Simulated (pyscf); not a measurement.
Four-centre exchange: `[NH2][B]([NH2])[Cl]` + `[OH2]` → `[NH2][B]([NH2])[OH]` + `[ClH]`

Gas phase, singlet surface, charge 0. Bonds broken: B1–Cl2, O9–H10. Bonds formed: B1–O9, Cl2–H10. PySCF, gas phase, ωB97X-D3(BJ)/def2-SVP geometries.

Transition state (Å):

```xyz
11

B     -1.0047    -0.0999     0.2012
Cl    -2.4199    -1.1407     1.7785
N      0.1123    -0.8917    -0.1574
N     -1.9263     0.5161    -0.7163
H      0.7944    -1.1302     0.5520
H     -0.0177    -1.6396    -0.8277
H     -1.8128     0.2779    -1.6956
H     -2.9053     0.4833    -0.4505
O     -0.6761     0.8152     1.4390
H     -1.3457     0.2942     2.0488
H     -1.0595     1.6845     1.2370
```

One imaginary mode, 368i cm⁻¹; descent along it reached the two sides named, in the forms told below.

```csv
bond,change,reactant side (Å),saddle,product side
B1–Cl2,breaks,1.801,2.361,3.8
O9–H10,breaks,0.965,1.045,1.771
B1–O9,forms,3.0,1.574,1.405
Cl2–H10,forms,2.7,1.813,1.309
```

Electronic energies relative to the separated reactants (eV):

```csv
level,barrier,reaction energy,reverse barrier
ωB97X-D3(BJ)/def2-TZVP,0.75,-0.09,0.85
PBE/def2-TZVP,0.63,-0.10,0.72
r²SCAN/def2-TZVP,0.61,-0.13,0.74
B3LYP-D3(BJ)/def2-TZVP,0.71,-0.15,0.85
PBE0-D3(BJ)/def2-TZVP,0.64,-0.10,0.74
M06-2X/def2-TZVP,0.67,-0.18,0.85
ωB97M-D3(BJ)/def2-TZVP,0.69,-0.14,0.83
HF/def2-TZVP,1.20,-0.25,1.45
```

With ωB97M-D3(BJ)/def2-TZVP energies and thermal terms (ideal gas, 1 atm, RRHO with modes under 100 cm⁻¹ raised to 100, one conformer, R ln 2 for chiral ones without a mode under 150 cm⁻¹), in eV:

```json
[
 {"T (K)": "298", "ΔH‡": "0.70", "ΔG‡": "1.17", "ΔH": "-0.19", "ΔG": "-0.23"},
 {"T (K)": "600", "ΔH‡": "0.69", "ΔG‡": "1.65", "ΔH": "-0.18", "ΔG": "-0.28"},
 {"T (K)": "900", "ΔH‡": "0.71", "ΔG‡": "2.12", "ΔH": "-0.16", "ΔG": "-0.33"},
 {"T (K)": "1200", "ΔH‡": "0.73", "ΔG‡": "2.59", "ΔH": "-0.15", "ΔG": "-0.39"}
]
```

On the reactant side the descent ends in a complex (not fully relaxed), 0.20 eV under the separated species and 0.95 eV under the saddle at ωB97X-D3(BJ)/def2-TZVP. On the product side the descent ends in a complex, 0.33 eV under the separated species and 1.17 eV under the saddle at ωB97X-D3(BJ)/def2-TZVP. The reactants may also form a dative adduct at H₂N–B(NH₂)–Cl; it and routes through it were not searched. This is the saddle that the search found; another between the same sides may lie lower.
